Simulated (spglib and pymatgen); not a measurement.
**La(SiAg)$_{2}$ in I4/mmm**

Space group I4/mmm (No. 139); a = b = 4.3049 Å, c = 10.6588 Å, α = β = γ = 90.00°

| atom | site | symmetry | x | y | z |
|---|---|---|---|---|---|
| La | 2a | 4/mmm | 0.0000 | 0.0000 | 0.0000 |
| Si | 4e | 4mm | 0.0000 | 0.0000 | 0.3904 |
| Ag | 4d | -4m2 | 0.0000 | 0.5000 | 0.2500 |

The cell is strained by -2 % along [111]; perpendicular directions and fractional coordinates are kept.

**Question.** Give the symmetry of the changed crystal and its independent sites.

**Answer.** Monoclinic, point group 2/m (order 4, from 16), Pearson symbol mS10. Geometry alone; nothing is said of energy. Sites in one of the equivalent settings:

Space group C2/m (No. 12); a = 6.0584 Å, b = 6.0881 Å, c = 6.0147 Å, α = γ = 90.00°, β = 119.24°

```json
[
 {"atom": "La", "site": "2a", "symmetry": "2/m", "x": "0.0000", "y": "0.0000", "z": "0.0000"},
 {"atom": "Si", "site": "4i", "symmetry": "m", "x": "0.1096", "y": "0.5000", "z": "0.2192"},
 {"atom": "Ag", "site": "4h", "symmetry": "2", "x": "0.5000", "y": "0.2500", "z": "0.5000"}
]
```

Coordinates from mp-16237 of the Materials Project (computed, not measured). (spglib and pymatgen; tolerance 0.01 Å.)
